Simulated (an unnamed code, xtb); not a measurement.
System: disilene, Si2H4, net charge 0, singlet state. 
Structure (B3LYP-D3(BJ)/def2-TZVP (unnamed code) minimum search):
```xyz
6

Si    -1.0649    -0.0301     0.1741
Si     1.0649     0.0301    -0.1741
H     -1.8845     1.1541    -0.1595
H     -1.7937    -1.3004    -0.0278
H      1.8845    -1.1541     0.1595
H      1.7937     1.3004     0.0278
```

Harmonic wavenumbers from GFN2-xTB (xtb, at its own minimum), cm⁻¹: 284, 294, 306, 390, 461, 639, 864, 870, 2166, 2176, 2192, 2201.

Problem. Give the harmonic wavenumbers at B3LYP-D3(BJ)/def2-TZVP (unnamed code, finite differences of forces, unscaled).

Solution. 294, 347, 456, 528, 570, 611, 917, 957, 2233, 2238, 2255, 2265 cm⁻¹. Zero-point energy 19.5 kcal/mol.

Problem. From these and the geometry, give the ideal-gas thermochemistry at 298.15 K and 1 atm (rigid rotor, harmonic oscillator).

Solution. Point group C2h, rotational symmetry number 2. Rotational constants 76.47, 6.386, 5.964 GHz. S(trans) 38.21, S(rot) 20.85, S(vib) 5.18, S(elec, spin only) 0.00, S 64.2 cal/(mol K). H(298) - H(0) 3.43 kcal/mol; G - E(el) 3.8 kcal/mol.
